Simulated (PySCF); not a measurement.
Gas-phase reaction: SiH2Cl + Cl2 + SiCl ⇌ 2 SiHCl2

Energies from PySCF (xtb for GFN2), thermal terms from the rigid-rotor harmonic-oscillator model, ideal gas at 1 bar. † marks an energy on the PBE0/def2-TZVP geometry and frequencies; other levels use their own. MP2 and CCSD(T) freeze the core. 6-31G* has spherical d functions here. Open shells (unrestricted): SiH2Cl (multiplicity 2), SiCl (multiplicity 2), SiHCl2 (multiplicity 2); the rest are closed-shell singlets. GFN2 has no spin-polarisation term. Spin-orbit splitting is ignored; it lowers the true energy and changes the entropy of SiCl. B3LYP is the form with VWN-RPA correlation. SiH2Cl, SiHCl2: computed as isolated molecules; such fragments, hydroxides, amides, oligomers or adducts are transient or little studied in the gas. MP2 isn't extrapolated to the basis-set limit. CCSD(T) isn't extrapolated to the basis-set limit.

```
level               ΔH°(298 K), kJ
------------------  --------------
B3LYP/6-31G*                   [?]
B3LYP/def2-TZVP†              -450
CCSD(T)/def2-SVP†             -456
GFN2-xTB                       [?]
HF/def2-TZVP†                 -471
MP2/def2-SVP†                  [?]
MP2/def2-TZVPP†               -503
PBE0/def2-QZVP†               -476
PBE0/def2-TZVP                 [?]
ωB97M-V/def2-TZVP†            -471
```

Problem. Complete the blanks.

Solution. 
- B3LYP/6-31G*, ΔH°(298 K), kJ: -447
- GFN2-xTB, ΔH°(298 K), kJ: -377
- MP2/def2-SVP†, ΔH°(298 K), kJ: -494
- PBE0/def2-TZVP, ΔH°(298 K), kJ: -478
